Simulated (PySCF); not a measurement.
CF3I, charge +1, doublet, at a GFN2-xTB geometry (a state made from the parent by changing its charge; the spin is typed, not shown lowest) (core potentials on I); M062X/def2-SV(P) run with PySCF.

PySCF was given this input:
```python
from pyscf import gto, scf, dft

mol = gto.M(
    atom='''
F    -1.79775199    1.18889649   -0.24030352
C    -1.51379715   -0.03285996   -0.03914968
F    -1.79645323   -0.48453101    1.11405492
F    -1.73419829   -0.82002900   -1.01155405
I     1.07619650    0.02336097    0.02783249
''',
    basis='def2-sv(p)',
    ecp={'I': 'def2-sv(p)'},
    charge=1,
    spin=1,
    verbose=4,
)

mf = dft.ROKS(mol)
mf.xc = 'm062x'
mf.kernel()
mf.analyze()
```

The log (banner, timings and long lists left out):

```
PySCF version 2.14.0

[INPUT] verbose = 4
[INPUT] num. atoms = 5
[INPUT] num. electrons = 57
[INPUT] charge = 1
[INPUT] spin (= nelec alpha-beta = 2S) = 1
[INPUT] symmetry False subgroup None
[INPUT] Mole.unit = angstrom
[INPUT] Symbol           X                Y                Z      unit          X                Y                Z       unit  Magmom
[INPUT]  1 F     -1.797751990000   1.188896490000  -0.240303520000 AA   -3.397258900992   2.246688756557  -0.454107839569 Bohr   0.0
[INPUT]  2 C     -1.513797150000  -0.032859960000  -0.039149680000 AA   -2.860662021647  -0.062096324864  -0.073982173064 Bohr   0.0
[INPUT]  3 F     -1.796453230000  -0.484531010000   1.114054920000 AA   -3.394804600290  -0.915630907759   2.105258686524 Bohr   0.0
[INPUT]  4 F     -1.734198290000  -0.820029000000  -1.011554050000 AA   -3.277159813789  -1.549630224201  -1.911560114695 Bohr   0.0
[INPUT]  5 I      1.076196500000   0.023360970000   0.027832490000 AA    2.033716641215   0.044145835304   0.052595783465 Bohr   0.0

nuclear repulsion = 272.591480261444
number of shells = 34
number of NR pGTOs = 157
number of NR cGTOs = 82
basis = def2-sv(p)
ecp = {'I': 'def2-sv(p)'}

******** <class 'pyscf.dft.roks.ROKS'> ********
method = ROKS
initial guess = minao
damping factor = 0
level_shift factor = 0
DIIS = <class 'pyscf.scf.diis.CDIIS'>
diis_start_cycle = 1
diis_space = 8
diis_damp = 0
SCF conv_tol = 1e-09
SCF conv_tol_grad = None
SCF max_cycles = 50
direct_scf = True
direct_scf_tol = 1e-13
num. doubly occ = 28  num. singly occ = 1
XC library pyscf.dft.libxc version 7.1.2
    S. Lehtola, C. Steigemann, M. J. T. Oliveira, and M. A. L. Marques,  SoftwareX 7, 1–5 (2018)
XC functionals = m062x
    Y. Zhao and D. G. Truhlar,  Theor. Chem. Acc. 120, 215 (2008)
    Y. Zhao and D. G. Truhlar,  Theor. Chem. Acc. 120, 215 (2008)
radial grids:
    Treutler-Ahlrichs [JCP 102, 346 (1995); DOI:10.1063/1.469408] (M4) radial grids

becke partition: Becke, JCP 88, 2547 (1988); DOI:10.1063/1.454033
pruning grids: <function nwchem_prune>
grids dens level: 3
symmetrized grids: False
atomic radii adjust function: <function treutler_atomic_radii_adjust>
small_rho_cutoff = 0
Set gradient conv threshold to 3.16228e-05
tot grids = 78864
init E= -604.359558318879
  HOMO = -0.817906235815101  LUMO = -0.519421379338866  gap/eV = 8.12219
cycle= 1 E= -632.511444904848  delta_E= -28.2  |g|= 2.78  |ddm|= 5.78

WARN: HOMO -0.372355642188677 >= LUMO -0.372346538074013

cycle= 2 E= -626.482825257489  delta_E= 6.03  |g|= 4.08  |ddm|=  6.6

WARN: HOMO 0.200025202425465 >= LUMO -0.504752032112258

cycle= 3 E= -631.789369625313  delta_E= -5.31  |g|= 1.86  |ddm|=  5.7

WARN: HOMO -0.12859024518357 >= LUMO -0.442849574600739

cycle= 4 E= -633.583176295131  delta_E= -1.79  |g|= 1.17  |ddm|= 4.96
  HOMO = -0.50080292321902  LUMO = -0.36045534506723  gap/eV = 3.81905
cycle= 5 E= -634.481303099404  delta_E= -0.898  |g|= 0.174  |ddm|= 4.41
  HOMO = -0.50884723252446  LUMO = -0.303109693054775  gap/eV = 5.59840
cycle= 6 E= -634.490308341186  delta_E= -0.00901  |g|= 0.0799  |ddm|= 0.219
  HOMO = -0.506006616324886  LUMO = -0.308653763651243  gap/eV = 5.37024
cycle= 7 E= -634.491748219947  delta_E= -0.00144  |g|= 0.0207  |ddm|= 0.056
  HOMO = -0.503287818136659  LUMO = -0.307248477794253  gap/eV = 5.33450
cycle= 8 E= -634.49181237947  delta_E= -6.42e-05  |g|= 0.00873  |ddm|= 0.0149
  HOMO = -0.502209818836779  LUMO = -0.307231681417527  gap/eV = 5.30563
cycle= 9 E= -634.491827324004  delta_E= -1.49e-05  |g|= 0.00443  |ddm|= 0.00586
  HOMO = -0.502149190866838  LUMO = -0.307356039584096  gap/eV = 5.30059
cycle= 10 E= -634.491830551326  delta_E= -3.23e-06  |g|= 0.00301  |ddm|= 0.00192
  HOMO = -0.502130731056951  LUMO = -0.307456334351162  gap/eV = 5.29736
cycle= 11 E= -634.491832739416  delta_E= -2.19e-06  |g|= 0.00153  |ddm|= 0.00171
  HOMO = -0.502035510989554  LUMO = -0.30750180522028  gap/eV = 5.29353
cycle= 12 E= -634.491833691905  delta_E= -9.52e-07  |g|= 0.00027  |ddm|= 0.00187
  HOMO = -0.502065639712615  LUMO = -0.30750226728059  gap/eV = 5.29434
cycle= 13 E= -634.491833735595  delta_E= -4.37e-08  |g|= 4.87e-05  |ddm|= 0.000515
  HOMO = -0.502074340371429  LUMO = -0.307497164099296  gap/eV = 5.29471
cycle= 14 E= -634.491833736701  delta_E= -1.11e-09  |g|= 1.22e-05  |ddm|= 7.9e-05
  HOMO = -0.502074422014637  LUMO = -0.307496948513478  gap/eV = 5.29472
cycle= 15 E= -634.49183373691  delta_E= -2.1e-10  |g|= 8.22e-06  |ddm|= 3.76e-05
  HOMO = -0.502075165534144  LUMO = -0.307496605217029  gap/eV = 5.29475
Extra cycle  E= -634.491833737109  delta_E= -1.98e-10  |g|= 8.89e-06  |ddm|= 4.3e-05
converged SCF energy = -634.491833737109
**** SCF Summaries ****
Total Energy =                        -634.491833737108550
Nuclear Repulsion Energy =             272.591480261443508
One-electron Energy =                -1513.535270312323519
Two-electron Energy =                  606.451956313771461
Two-electron Coulomb Energy =          664.927108019457023
DFT Exchange-Correlation Energy =      -58.475151705685590
HOMO-LUMO gap [eV] =                     5.294752316004877
**** MO energy ****
                Roothaan           | alpha              | beta
MO #1   energy= -25.5769470200217  | -25.5769881703736  | -25.5769058696697  occ= 2
MO #2   energy= -25.576341085427   | -25.5763719004996  | -25.5763102703545  occ= 2
MO #3   energy= -25.5750080419466  | -25.5750162800891  | -25.5749998038041  occ= 2
MO #4   energy= -11.1377864298688  | -11.1377860998304  | -11.1377867599072  occ= 2
MO #5   energy= -7.38704032319135  | -7.38947853271475  | -7.38460211366791  occ= 2
MO #6   energy= -5.38389848818075  | -5.3899945579319   | -5.37780241831702  occ= 2
MO #7   energy= -5.37367433509898  | -5.37477497806526  | -5.37257369213273  occ= 2
MO #8   energy= -5.36398323150668  | -5.36512832131731  | -5.36283814169606  occ= 2
MO #9   energy= -2.35318508753372  | -2.35862221106127  | -2.34774796400522  occ= 2
MO #10  energy= -2.35119538420654  | -2.35612530730355  | -2.34626546108305  occ= 2
MO #11  energy= -2.34304800339206  | -2.34811298270771  | -2.33798302407637  occ= 2
MO #12  energy= -2.33444651124069  | -2.33535651317912  | -2.33353650930227  occ= 2
MO #13  energy= -2.33346906024524  | -2.33470080331889  | -2.3322373171718   occ= 2
MO #14  energy= -1.75607405798863  | -1.75612143236729  | -1.75602668361015  occ= 2
MO #15  energy= -1.65845823922941  | -1.65853624377618  | -1.65838023469405  occ= 2
MO #16  energy= -1.65724556295284  | -1.65728182254687  | -1.65720930335869  occ= 2
MO #17  energy= -1.07136633386258  | -1.07494671713772  | -1.06778595058727  occ= 2
MO #18  energy= -1.03368610459423  | -1.05738458783455  | -1.00998762130423  occ= 2
MO #19  energy= -0.986933523723609 | -0.986989766648104 | -0.986877280931061 occ= 2
MO #20  energy= -0.986325429180411 | -0.986349989639125 | -0.986300868724154 occ= 2
MO #21  energy= -0.945079694022581 | -0.950506789331575 | -0.939652598612376 occ= 2
MO #22  energy= -0.843036388368912 | -0.843118993850241 | -0.842953782987032 occ= 2
MO #23  energy= -0.842825939023968 | -0.842919810633044 | -0.842732067157484 occ= 2
MO #24  energy= -0.818857325968691 | -0.819198107006761 | -0.818516546106732 occ= 2
MO #25  energy= -0.817545504258716 | -0.817625277385409 | -0.817465731132146 occ= 2
MO #26  energy= -0.788943841085274 | -0.789004973461348 | -0.788882708711937 occ= 2
MO #27  energy= -0.607397760979097 | -0.614906162570592 | -0.599889359360146 occ= 2
MO #28  energy= -0.573255883657819 | -0.581570064690523 | -0.564941702574579 occ= 2
MO #29  energy= -0.502075165534144 | -0.622661650588242 | -0.381488637852483 occ= 1
MO #30  energy= -0.307496605217029 | -0.31062458651808  | -0.304368623944329 occ= 0
MO #31  energy= -0.0327542217974646 | -0.0330343233726813 | -0.032474120219919 occ= 0
MO #32  energy= 0.013744784457259  | 0.00859787087295354 | 0.0188916906482748 occ= 0
MO #33  energy= 0.017385768527861  | 0.0162819684019926 | 0.0184895686434143 occ= 0
MO #34  energy= 0.0786367185352113 | 0.0784487542108883 | 0.0788246828850144 occ= 0
MO #35  energy= 0.155898433116864  | 0.153182340073415  | 0.158614526102151  occ= 0
MO #36  energy= 0.186425655425432  | 0.176751392908512  | 0.196099920099499  occ= 0
MO #37  energy= 0.192187224282432  | 0.190086121133769  | 0.194288327429083  occ= 0

WARN: System has nonzero charge 1; the dipole moment is origin-dependent.
Location of origin: [0. 0. 0.]

Dipole moment(X, Y, Z, Debye): -0.73567, -0.02485, -0.02499
```
